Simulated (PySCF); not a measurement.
Gas-phase reaction: H₃SiCCH + 2 SiH + 2 C₂H₆ = 3 vinylsilane

Method: PySCF energies plus ideal-gas RRHO corrections (1 bar). † marks an energy on the PBE0/def2-TZVP geometry and frequencies; other levels use their own. 6-31G* has spherical d functions here. Open shells (unrestricted): SiH (multiplicity 2); the rest are closed-shell singlets. Spin-orbit splitting is ignored; it lowers the true energy and changes the entropy of SiH.

LDA/def2-TZVP† gives ΔH°(298 K) = -604 kJ.

Task: What do HF/6-31G*, r2SCAN/def2-TZVP†, PBE/def2-SVP give?

Result: HF/6-31G*: -392 kJ; r2SCAN/def2-TZVP†: -548 kJ; PBE/def2-SVP: -523 kJ. For scale, ΔH°(298 K) is -604 kJ at this level, -536 kJ at ωB97M-V/def2-TZVP†, and runs from -604 to -392 kJ over the 20 levels computed.
